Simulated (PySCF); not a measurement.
Gas-phase reaction: 5 CH2CF2 + 2 CH3F ⇌ 2 C2F6 + 4 C2H4

Energies from PySCF (xtb for GFN2), thermal terms from the rigid-rotor harmonic-oscillator model, ideal gas at 1 bar. † marks an energy on the PBE0/def2-TZVP geometry and frequencies; other levels use their own. MP2 freezes the core. 6-31G* has spherical d functions here. All species are closed-shell singlets. B3LYP is the form with VWN-RPA correlation. MP2 isn't extrapolated to the basis-set limit; its ΔH°(298 K) is -310.5 kJ in def2-SVP and -259.4 kJ in def2-TZVPP. The harmonic model lacks anharmonicity and excited electronic states, which grow with temperature; levels with a mode under 35 cm⁻¹ are left out. Internal rotation in C2F6 is treated as a harmonic vibration of one conformer, which makes the entropy rough.

ΔH° and ΔS° at 298 K: B3LYP/def2-TZVP† -187 kJ, -230 J/K; GFN2-xTB 89 kJ, -214 J/K; HF/6-31G* -335 kJ, -232 J/K; HF/def2-TZVP† -268 kJ, -230 J/K; MP2/def2-SVP† -311 kJ, -230 J/K; MP2/def2-TZVPP† -259 kJ, -230 J/K.

Question: With the heat capacities included, give log10 K (1 bar) at 500, 1200, 1600, 2000, 2500 K from B3LYP/def2-TZVP†, GFN2-xTB, HF/6-31G*, HF/def2-TZVP†, MP2/def2-SVP†, MP2/def2-TZVPP†.

Answer: 
| T (K) | B3LYP/def2-TZVP† | GFN2-xTB | HF/6-31G* | HF/def2-TZVP† | MP2/def2-SVP† | MP2/def2-TZVPP† |
|---|---|---|---|---|---|---|
| 500 | 7.6 | -20.4 | 22.9 | 16.1 | 20.5 | 15.2 |
| 1200 | -3.4 | -14.5 | 3.0 | 0.2 | 2.0 | -0.2 |
| 1600 | -5.2 | -13.3 | -0.5 | -2.6 | -1.2 | -2.8 |
| 2000 | -6.3 | -12.6 | -2.5 | -4.1 | -3.0 | -4.4 |
| 2500 | -7.1 | -12.0 | -4.1 | -5.4 | -4.5 | -5.5 |
